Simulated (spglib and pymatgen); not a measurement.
# Ba₃CoRu₂O₉ in P6₃/mmc

Space group P6₃/mmc (No. 194); a = 5.8003 Å, b = 5.8003 Å, c = 14.3002 Å, α = 90.00°, β = 90.00°, γ = 120.00°

```csv
atom,site,symmetry,x,y,z
Ba,2b,-6m2,0.0000,0.0000,0.2500
Ba,4f,3m.,0.6667,0.3333,0.0898
Co,2a,-3m.,0.0000,0.0000,0.0000
Ru,4f,3m.,0.3333,0.6667,0.1533
O,6h,mm2,0.0360,0.5180,0.2500
O,12k,.m.,0.1639,0.3278,0.0806
```

**Question.** Expand the sites to the full conventional cell.

**Answer.** 30 atoms, in fractional coordinates:

```json
[
 {"atom": "Ba", "x": "0.0000", "y": "0.0000", "z": "0.2500"},
 {"atom": "Ba", "x": "0.0000", "y": "0.0000", "z": "0.7500"},
 {"atom": "Ba", "x": "0.3333", "y": "0.6667", "z": "0.5898"},
 {"atom": "Ba", "x": "0.3333", "y": "0.6667", "z": "0.9102"},
 {"atom": "Ba", "x": "0.6667", "y": "0.3333", "z": "0.0898"},
 {"atom": "Ba", "x": "0.6667", "y": "0.3333", "z": "0.4102"},
 {"atom": "Co", "x": "0.0000", "y": "0.0000", "z": "0.0000"},
 {"atom": "Co", "x": "0.0000", "y": "0.0000", "z": "0.5000"},
 {"atom": "Ru", "x": "0.3333", "y": "0.6667", "z": "0.1533"},
 {"atom": "Ru", "x": "0.3333", "y": "0.6667", "z": "0.3467"},
 {"atom": "Ru", "x": "0.6667", "y": "0.3333", "z": "0.6533"},
 {"atom": "Ru", "x": "0.6667", "y": "0.3333", "z": "0.8467"},
 {"atom": "O", "x": "0.0360", "y": "0.5180", "z": "0.2500"},
 {"atom": "O", "x": "0.4820", "y": "0.5180", "z": "0.2500"},
 {"atom": "O", "x": "0.4820", "y": "0.9640", "z": "0.2500"},
 {"atom": "O", "x": "0.5180", "y": "0.0360", "z": "0.7500"},
 {"atom": "O", "x": "0.5180", "y": "0.4820", "z": "0.7500"},
 {"atom": "O", "x": "0.9640", "y": "0.4820", "z": "0.7500"},
 {"atom": "O", "x": "0.1639", "y": "0.3278", "z": "0.0806"},
 {"atom": "O", "x": "0.1639", "y": "0.3278", "z": "0.4194"},
 {"atom": "O", "x": "0.1639", "y": "0.8361", "z": "0.0806"},
 {"atom": "O", "x": "0.1639", "y": "0.8361", "z": "0.4194"},
 {"atom": "O", "x": "0.3278", "y": "0.1639", "z": "0.5806"},
 {"atom": "O", "x": "0.3278", "y": "0.1639", "z": "0.9194"},
 {"atom": "O", "x": "0.6722", "y": "0.8361", "z": "0.0806"},
 {"atom": "O", "x": "0.6722", "y": "0.8361", "z": "0.4194"},
 {"atom": "O", "x": "0.8361", "y": "0.1639", "z": "0.5806"},
 {"atom": "O", "x": "0.8361", "y": "0.1639", "z": "0.9194"},
 {"atom": "O", "x": "0.8361", "y": "0.6722", "z": "0.5806"},
 {"atom": "O", "x": "0.8361", "y": "0.6722", "z": "0.9194"}
]
```

Coordinates from mp-19058 of the Materials Project (computed, not measured). Worked out with spglib and pymatgen to 0.01 Å.
